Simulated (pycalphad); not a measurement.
Effect of Cu content in Y-Cu

Source of the numbers: pycalphad with the COST 507 light-alloy database (1999); pressure 1 atm. The data set is of 1999 and partly superseded. Amounts are mole fractions of atoms.

```csv
alloy,liquidus (K),first solid,solidus (K),phases at 650 K
Y-4.78Cu (at.%),1721,hcp,1070,"hcp 0.90, CUY 0.10"
Y-19.1Cu (at.%),1573,hcp,1070,"hcp 0.62, CUY 0.38"
Y-28.65Cu (at.%),1368,hcp,1070,"CUY 0.57, hcp 0.43"
Y-38.2Cu (at.%),1118,CUY,1070,"CUY 0.76, hcp 0.24"
Y-76.4Cu (at.%),[?],[?],[?],[?]
```

Task: What belongs in the gaps?

Result: 
- Y-76.4Cu (at.%), liquidus (K): 1228
- Y-76.4Cu (at.%), first solid: CU4Y
- Y-76.4Cu (at.%), solidus (K): 1149
- Y-76.4Cu (at.%), phases at 650 K: CU7Y2 0.88, CU2Y_R 0.12

Database names, with the compositions (at.%) that they take in these runs: CUY: Y 50 Cu 50; CU4Y: Cu 80 Y 20; CU7Y2: Cu 78 Y 22; CU2Y_R: Cu 67 Y 33.
